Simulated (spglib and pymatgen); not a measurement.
Space group C2/m (No. 12); a = 15.631 Å, b = 3.965 Å, c = 6.974 Å, α = γ = 90.00°, β = 113.69°

```csv
atom,site,symmetry,x,y,z
Pr,4i,m,0.1917,0.5000,0.1649
Ta,4i,m,0.0343,0.0000,0.7984
Cl,4i,m,0.3214,0.0000,0.4341
O,4i,m,0.4554,0.0000,0.1651
O,4i,m,0.0803,0.0000,0.1524
O,2c,2/m,0.5000,0.5000,0.5000
O,4i,m,0.3264,0.5000,0.0702
```

### Question
Decompose the zone-centre vibrations into irreducible representations and say which are IR or Raman active.

### Answer
Point group 2/m, 13 atoms in the primitive cell, 39 modes. Γ = 12Ag + 6Bg + 7Au + 14Bu. Acoustic: Au + 2Bu. IR active: 6Au + 12Bu. Raman active: 12Ag + 6Bg. Silent: none. (Labels as in phonopy's character tables, standard setting.)

Structure: Materials Project mp-559702, relaxed with DFT. By spglib and pymatgen, symprec 0.01 Å.
